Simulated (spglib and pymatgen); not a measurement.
## Na₂H₄Pd: one structure

This cell was written in a non-standard basis with a shifted origin.

```xyz
7
Lattice="0.9423 6.2464 1.4725 5.2020 -0.8379 0.2255 -1.9262 4.1162 -1.9421" Properties=species:S:1:pos:R:3 pbc="T T T"
H      4.1457    -0.0744    -0.0056
H      0.0654     7.5155    -1.0182
H      2.3561     7.1465    -0.9190
H      1.2345     0.3945    -0.1318
Na     3.4865     5.0976    -0.0942
Na     3.0154     1.9744    -0.8304
Pd     1.1211     7.0782     0.1612
```

Problem. Determine the space group and list the independent atoms.

Solution. Tetragonal, point group 4/mmm, Pearson symbol tI14; the primitive cell holds 7 atoms. Sites, in one of the equivalent choices of origin:

Space group I4/mmm (No. 139); a = 5.274 Å, b = 5.274 Å, c = 6.486 Å, α = 90.00°, β = 90.00°, γ = 90.00°

| atom | site | symmetry | x | y | z |
|---|---|---|---|---|---|
| Na | 4d | -4m2 | 0.0000 | 0.5000 | 0.2500 |
| H | 8h | m.2m | 0.2202 | 0.2202 | 0.0000 |
| Pd | 2a | 4/mmm | 0.0000 | 0.0000 | 0.0000 |

The structure is the DFT-relaxed one (GGA, GGA+U or r2SCAN) of Materials Project entry mp-643260. Analysis: spglib and pymatgen, 0.01 Å.
